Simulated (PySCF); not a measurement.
Gas-phase reaction: Al₂H₆ + C₄H₆ (butadiene) = 2 AlH + 2 C₂H₅

Method: PySCF energies plus ideal-gas RRHO corrections (1 bar). S°(298 K) at PBE0/def2-TZVP differs from the NASA 1993 table for C₂H₅ (+9 J/mol/K); whether the harmonic model or the table's entry is off was not settled. † marks an energy on the PBE0/def2-TZVP geometry and frequencies; other levels use their own. CCSD(T) freezes the core. 6-31G* has spherical d functions here. Open shells (unrestricted): C₂H₅ (multiplicity 2); the rest are closed-shell singlets. B3LYP is the form with VWN-RPA correlation. Al₂H₆: computed as isolated molecules; such fragments, hydroxides, amides, oligomers or adducts are transient or little studied in the gas. CCSD(T) isn't extrapolated to the basis-set limit; its ΔH°(298 K) is 492.4 kJ in def2-SVP and 501.2 kJ in def2-TZVPP. The harmonic model lacks anharmonicity and excited electronic states, which grow with temperature; levels with a mode under 35 cm⁻¹ are left out. Internal rotation in C₄H₆ (butadiene), C₂H₅ is treated as a harmonic vibration of one conformer, which makes the entropy rough.

```tsv
level	ΔE electronic, kJ	ΔH°(298 K), kJ	ΔS°(298 K), J/K	ΔG°(1200 K), kJ
B3LYP/6-31G*	449	456	335	62
BLYP/def2-TZVP†	465	471	336	76
CCSD(T)/def2-TZVPP†	495	501	336	106
M06-2X/def2-TZVP†	486	492	336	97
PBE/def2-SVP	505	510	335	118
PBE0/def2-QZVP†	482	488	336	93
r2SCAN/def2-TZVP†	511	517	336	122
ωB97M-V/def2-TZVP†	494	500	336	105
```
ΔH° is lowest at B3LYP/6-31G* and highest at r2SCAN/def2-TZVP†. No reference value is set beside these.
